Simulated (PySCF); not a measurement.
Gas-phase reaction: 4 CH₂Cl₂ + 2 HCl ⇌ 5 Cl₂ + C₄H₁₀ (n-butane)

Energies from PySCF (xtb for GFN2), thermal terms from the rigid-rotor harmonic-oscillator model, ideal gas at 1 bar. The comparison is the NASA 1993 polynomial table, which mixes measured and estimated data. † marks an energy on the PBE0/def2-TZVP geometry and frequencies; other levels use their own. MP2 freezes the core. 6-31G* has spherical d functions here. All species are closed-shell singlets. B3LYP is the form with VWN-RPA correlation. MP2 isn't extrapolated to the basis-set limit.

Levels: a) MP2/def2-TZVPP†; b) B3LYP/def2-TZVP†; c) M06-2X/def2-TZVP†; d) HF/6-31G*; e) GFN2-xTB.

Question: Order the levels by the distance of their ΔH°(298 K) from the table for this reaction, closest first.

Answer: c (-7 kJ), b (-33 kJ), a (+65 kJ), d (+97 kJ), e (-330 kJ)

The table gives 440 kJ. The order holds for this reaction alone, and for the 1993 entries, some of which have been revised since.
